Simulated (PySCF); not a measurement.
Gas-phase reaction: 5 CH2NH + 2 SiN ⇌ 2 H3SiNH2 + 5 HCN

Energies from PySCF, thermal terms from the rigid-rotor harmonic-oscillator model, ideal gas at 1 bar. † marks an energy on the PBE0/def2-TZVP geometry and frequencies; other levels use their own. 6-31G* has spherical d functions here. Open shells (unrestricted): SiN (multiplicity 2); the rest are closed-shell singlets. B3LYP is the form with VWN-RPA correlation. CH2NH, H3SiNH2: computed as isolated molecules; such fragments, hydroxides, amides, oligomers or adducts are transient or little studied in the gas. The harmonic model lacks anharmonicity and excited electronic states, which grow with temperature; levels with a mode under 35 cm⁻¹ are left out. Internal rotation in H3SiNH2 is treated as a harmonic vibration of one conformer, which makes the entropy rough.

| level | ΔE electronic, kJ | ΔH°(298 K), kJ | ΔS°(298 K), J/K | ΔG°(1800 K), kJ |
|---|---|---|---|---|
| B3LYP/6-31G* | -690 | -744 | -37 | -767 |
| M06-2X/def2-TZVP† | -809 | -864 | -34 | -895 |
| r2SCAN/def2-TZVP† | -736 | -791 | -34 | -822 |
| LDA/def2-TZVP† | -669 | -724 | -34 | -755 |
| ωB97X-V/def2-TZVP† | -813 | -868 | -34 | -899 |
ΔH° is lowest at ωB97X-V/def2-TZVP† and highest at LDA/def2-TZVP†. No reference value is set beside these.
